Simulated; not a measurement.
Molecule: chloro(trifluoro)silane, sum formula SiClF3, charge 0, multiplicity 1. 
Structure (B3LYP-D3(BJ)/def2-TZVP minimum search):
```
Si
F 1 1.5719
F 1 1.5719 2 108.49
F 1 1.5719 2 108.49 3 117.68
Cl 1 2.0098 2 110.43 3 -121.16
```
Charge 0, spin multiplicity 1.

Atomisation energy built up term by term with the program (kcal/mol; UHF references for open shells; valence terms freeze the core; atomic spin-orbit terms are left out). Basis-set limits of correlation are two-point, X^-3; Hartree-Fock from the larger set (for Q and 5 zeta extrapolated as (X+1)exp(-9√X)).

```csv
term,basis,kcal/mol
Hartree-Fock,"CBS(cc-pV(Q+d)Z,cc-pV(5+d)Z)",[?]
CCSD correlation,"CBS(cc-pV(Q+d)Z,cc-pV(5+d)Z)",[?]
(T),"CBS(cc-pV(Q+d)Z,cc-pV(5+d)Z)",10.80
core correlation,cc-pwCVTZ,0.20
scalar relativity (X2C),cc-pVTZ-DK against cc-pVTZ,-1.80
sum: De,,[?]
```

Complete the blanks.


- Hartree-Fock, kcal/mol: 395.16
- CCSD correlation, kcal/mol: 124.20
- sum: De, kcal/mol: 528.6
